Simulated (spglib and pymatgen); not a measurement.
**Sm$_{2}$SiSeO$_{4}$ structure problem**

```cif
data_O16Se4Si4Sm8
_chemical_formula_sum 'Sm8 Si4 Se4 O16'
_space_group_name_H-M_alt 'Pbcm'
_space_group_IT_number 57
_space_group_name_Hall '-P 2c 2b'
_cell_length_a 6.18136
_cell_length_b 7.14787
_cell_length_c 11.02455
_cell_angle_alpha 90.000
_cell_angle_beta 90.000
_cell_angle_gamma 90.000
loop_
_atom_site_label
_atom_site_type_symbol
_atom_site_symmetry_multiplicity
_atom_site_Wyckoff_symbol
_atom_site_fract_x
_atom_site_fract_y
_atom_site_fract_z
_atom_site_occupancy
Sm1 Sm 4 c 0.60943 0.25000 0.00000 1
Sm2 Sm 4 d 0.13184 0.46720 0.25000 1
Si1 Si 4 c 0.11428 0.25000 0.00000 1
Se1 Se 4 d 0.42730 0.12150 0.25000 1
O1 O 8 e 0.27395 0.42753 0.03205 1
O2 O 8 e 0.04899 0.73632 0.11877 1
```

Question: Which lines does a powder of this crystal give with Cu Kα radiation (λ = 1.54184 Å)?

Answer: Simulated powder pattern, Cu Kα, λ = 1.54184 Å (kinematic, ideal powder, no thermal factors, no anomalous dispersion; the 30 strongest lines at most, above 1 %, up to 2θ = 90°):

| 2θ (°) | d (Å) | I/Imax (%) | hkl |
|---|---|---|---|
| 20.63 | 4.304 | 43 | (111) |
| 21.60 | 4.114 | 36 | (102) |
| 24.97 | 3.566 | 40 | (112) |
| 28.86 | 3.094 | 26 | (120) |
| 29.79 | 2.999 | 100 | (022) |
| 30.00 | 2.979 | 25 | (121) |
| 31.54 | 2.837 | 18 | (210) |
| 32.49 | 2.756 | 69 | (004) |
| 32.59 | 2.747 | 63 | (211) |
| 35.59 | 2.522 | 46 | (212) |
| 38.02 | 2.367 | 16 | (123) |
| 40.16 | 2.246 | 37 | (213) |
| 40.58 | 2.223 | 20 | (130) |
| 41.43 | 2.179 | 11 | (131) |
| 44.00 | 2.058 | 34 | (124) |
| 45.91 | 1.977 | 21 | (214) |
| 47.09 | 1.930 | 13 | (302) |
| 48.88 | 1.863 | 21 | (312) |
| 51.17 | 1.785 | 24 | (232) |
| 52.57 | 1.741 | 15 | (215) |
| 52.91 | 1.730 | 14 | (134) |
| 56.11 | 1.639 | 20 | (142) |
| 56.30 | 1.634 | 17 | (026) |
| 59.98 | 1.542 | 11 | (216) |
| 68.03 | 1.378 | 9.4 | (008) |
| 68.28 | 1.374 | 20 | (422) |
| 69.77 | 1.348 | 10 | (404) |
| 72.91 | 1.297 | 8.8 | (250) |
| 82.10 | 1.174 | 15 | (254) |
| 86.72 | 1.123 | 10 | (426) |

Coordinates from mp-18610 of the Materials Project (computed, not measured). By spglib and pymatgen, symprec 0.01 Å.
